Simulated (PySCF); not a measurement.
Isomers of CH6O2Si. Gas-phase values, no solvent. One relaxed conformer stands for each flexible species; it need not be the lowest. Strings in code marks are SMILES.

Method: PBE-D3(BJ)/def2-TZVP // B3LYP-D3(BJ)/def2-TZVP (PySCF). Excitations are Tamm–Dancoff values on a coarser integration grid. The basis has no diffuse functions, so Rydberg states are missing or too high.

```tsv
species	S1–T1 gap (TDA) (eV)	S1 excitation (TDA) (eV)	HOMO–LUMO gap (eV)	HOMO (eV)	S1 oscillator strength
`OC[SiH2]O`	0.25	5.15	5.03	-5.93	0.007
`CO[SiH2]O` (C–O–Si–O torsion -165°, O–Si–O–H torsion 55°)	0.18	6.37	6.31	-6.62	0.005
`OC([SiH3])O` (H–O–C–Si torsion 176°, Si–C–O–H torsion 58°)	0.31	6.14	6.01	-6.36	0.013
`[SiH3]OCO` (H–O–C–O torsion -66°, O–C–O–Si torsion -57°)	0.26	6.47	6.35	-6.84	0.026
`C[SiH](O)O` (O–Si–O–H torsion 118°, O–Si–O–H torsion -51°)	0.26	6.87	6.75	-6.87	0.012
```
